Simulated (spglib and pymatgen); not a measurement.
```
CELL_PARAMETERS angstrom
      6.99847     0.00000     0.00000
      0.00000     9.91599     0.00000
      0.00000     0.00000     6.95587
ATOMIC_POSITIONS crystal
  K  0.96625 0.75000 0.00681
  K  0.03375 0.25000 0.99319
  K  0.53375 0.25000 0.50681
  K  0.46625 0.75000 0.49319
  Mg 0.00000 0.50000 0.50000
  Mg 0.50000 0.50000 0.00000
  Mg 0.50000 0.00000 0.00000
  Mg 0.00000 0.00000 0.50000
  Cl 0.71308 0.97396 0.28738
  Cl 0.28692 0.02604 0.71262
  Cl 0.78692 0.02604 0.78738
  Cl 0.21308 0.97396 0.21262
  Cl 0.21308 0.52604 0.21262
  Cl 0.78692 0.47396 0.78738
  Cl 0.28692 0.47396 0.71262
  Cl 0.71308 0.52604 0.28738
  Cl 0.49372 0.25000 0.05139
  Cl 0.50628 0.75000 0.94861
  Cl 0.00628 0.75000 0.55139
  Cl 0.99372 0.25000 0.44861
```

Task: Give the reciprocal lattice vectors (with 2π) and the volume of the Brillouin zone.

Result: rows in 1/Å:
```
0.8978  0.0000  0.0000
0.0000  0.6336  0.0000
0.0000  0.0000  0.9033
```

Zone volume 0.5139 Å⁻³.

Task: How many irreducible k-points remain of a Γ-centred 6×4×6 mesh, with time reversal?

Result: 48 of 144.

The structure is the DFT-relaxed one (GGA, GGA+U or r2SCAN) of Materials Project entry mp-27865. By spglib and pymatgen, symprec 0.01 Å.
